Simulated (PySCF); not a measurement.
Gas-phase reaction: 2 Ge2H6 + 2 HF = GeH2F2 + 3 GeH4

Computed with PySCF and rigid-rotor harmonic-oscillator thermochemistry at 1 bar. † marks an energy on the PBE0/def2-TZVP geometry and frequencies; other levels use their own. CCSD(T) freezes the core. 6-31G* has spherical d functions here. All species are closed-shell singlets. B3LYP is the form with VWN-RPA correlation. Ge: all electrons, no relativistic terms. GeH2F2: computed as isolated molecules; such fragments, hydroxides, amides, oligomers or adducts are transient or little studied in the gas. CCSD(T) isn't extrapolated to the basis-set limit; its ΔH°(298 K) is -108.1 kJ in def2-SVP and -71.9 kJ in def2-TZVPP. The harmonic model lacks anharmonicity and excited electronic states, which grow with temperature; levels with a mode under 35 cm⁻¹ are left out. Internal rotation in Ge2H6 is treated as a harmonic vibration of one conformer, which makes the entropy rough.

ΔH° and ΔS° at 298 K: B3LYP/6-31G* -161 kJ, -20 J/K; CCSD(T)/def2-SVP† -108 kJ, -18 J/K; HF/def2-TZVP† -135 kJ, -18 J/K; PBE/def2-SVP -111 kJ, -19 J/K; ωB97X-V/def2-TZVP† -100 kJ, -18 J/K.

### Question
With the heat capacities included, give log10 K (1 bar) at 500, 600, 1200, 1400, 2500 K from B3LYP/6-31G*, CCSD(T)/def2-SVP†, HF/def2-TZVP†, PBE/def2-SVP, ωB97X-V/def2-TZVP†.

### Answer
```
T (K)  B3LYP/6-31G*  CCSD(T)/def2-SVP†  HF/def2-TZVP†  PBE/def2-SVP  ωB97X-V/def2-TZVP†
-----  ------------  -----------------  -------------  ------------  ------------------
500            15.6               10.2           13.0          10.4                 9.3
600            12.7                8.2           10.5           8.3                 7.5
1200            5.2                3.0            4.2           3.1                 2.7
1400            4.1                2.3            3.3           2.3                 2.0
2500            1.2                0.2            0.8           0.2                 0.0
```
